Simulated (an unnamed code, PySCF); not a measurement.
Dissociation curve of Mg2, singlet.

- UCCSD(T) = CCSD(T) on UHF/def2-SVP, frozen core (unnamed code)
- RHF/STO-3G = restricted Hartree-Fock/STO-3G in PySCF
- NEVPT2 = SC NEVPT2 on CASSCF(4,8)/def2-SVP, frozen core (unnamed code)
- UCCSDT(Q) = CCSDT(Q) on UHF/def2-SVP, frozen core (unnamed code)
- RKS-PBE = restricted PBE/def2-SVP (unnamed code)

Energies are in kcal/mol, each relative to the lowest point of its own curve near equilibrium.

```csv
R / Å,UCCSD(T),RHF/STO-3G,NEVPT2,UCCSDT(Q),RKS-PBE
2.70,14.2,0.9,14.9,13.5,9.4
2.88,8.4,0.0,9.2,7.8,4.5
3.02,5.5,0.5,6.3,5.0,2.3
3.31,2.1,2.6,2.8,1.8,(withheld)
3.38,1.7,3.1,2.3,1.4,0.1
3.52,1.0,4.1,1.6,0.8,0.0
3.60,0.7,4.5,1.2,0.6,0.0
3.71,0.5,5.1,(withheld),0.3,0.2
3.82,0.3,5.5,(withheld),0.2,0.4
3.98,(withheld),(withheld),0.4,0.0,0.8
4.15,0.0,6.3,0.2,0.0,1.2
4.45,0.0,6.6,0.0,0.0,1.8
4.85,0.1,6.7,0.0,0.2,2.4
5.34,0.2,6.8,0.1,0.3,2.9
5.84,0.4,6.8,0.1,0.5,3.2
6.47,0.5,6.8,0.2,0.6,3.3
7.10,0.6,6.8,0.3,0.7,3.4
7.94,0.6,6.8,0.3,0.8,3.5
8.76,0.6,6.8,0.3,0.8,3.5
9.75,0.6,6.8,0.4,0.8,3.5
10.94,0.7,6.8,0.4,(withheld),3.5
```

**Question.** Some entries are withheld; supply them.

**Answer.** 
- 3.31, RKS-PBE: 0.3
- 3.71, NEVPT2: 0.9
- 3.82, NEVPT2: 0.6
- 3.98, UCCSD(T): 0.1
- 3.98, RHF/STO-3G: 6.0
- 10.94, UCCSDT(Q): 0.8

The unrestricted determinant behind UCCSD(T), UCCSDT(Q) is spin-contaminated at 2.70 to 3.82 Å (<S²> up to 0.6, against 0.00 for a pure singlet). At the minimum UCCSD(T) lies far from FCI: another state is possible.
